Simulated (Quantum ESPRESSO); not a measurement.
Rb2NaSbF6, space group Fm-3m (No. 225):

```yaml
crystal:
  lattice:
    - [0.00000, 4.53181, 4.53181]
    - [4.53181, 0.00000, 4.53181]
    - [4.53181, 4.53181, 0.00000]
  atoms:
    - { symbol: Rb, position: [0.75000, 0.75000, 0.75000] }
    - { symbol: Rb, position: [0.25000, 0.25000, 0.25000] }
    - { symbol: Na, position: [0.50000, 0.50000, 0.50000] }
    - { symbol: Sb, position: [0.00000, 0.00000, 0.00000] }
    - { symbol: F, position: [0.75630, 0.24370, 0.24370] }
    - { symbol: F, position: [0.24370, 0.75630, 0.75630] }
    - { symbol: F, position: [0.24370, 0.75630, 0.24370] }
    - { symbol: F, position: [0.75630, 0.24370, 0.75630] }
    - { symbol: F, position: [0.24370, 0.24370, 0.75630] }
    - { symbol: F, position: [0.75630, 0.75630, 0.24370] }
```
Geometry: a computed entry of the Materials Project; it was not checked against measured cells. It is Rb2NaSbF6 in Fm-3m; whether this form has been observed was not checked. Stability against distortions was not tested.

| site | Wyckoff letter | site symmetry |
|---|---|---|
| Rb | c | -43m |
| Na | b | m-3m |
| Sb | a | m-3m |
| F | e | 4mm |

Cores are frozen. Against all-electron runs on small test molecules, this scheme's |Vzz| missed by −6 to +4 % (−29 % in KF) on F.

**Question.** Where does symmetry force the field gradient to vanish or to be axial, and what does a PBE PAW density (pw.x of a modified build of Quantum ESPRESSO, JTH datasets) with the all-electron reconstruction of Petrilli and co-workers give?

**Answer.** 
```tsv
site	by symmetry	Vzz (a.u.)	η_Q
Rb	vanishes (cubic site)	0	–
Na	vanishes (cubic site)	0	–
Sb	vanishes (cubic site)	0	–
F	axial, η = 0 (an axis of order 3 or more)	0.540	0.00
```
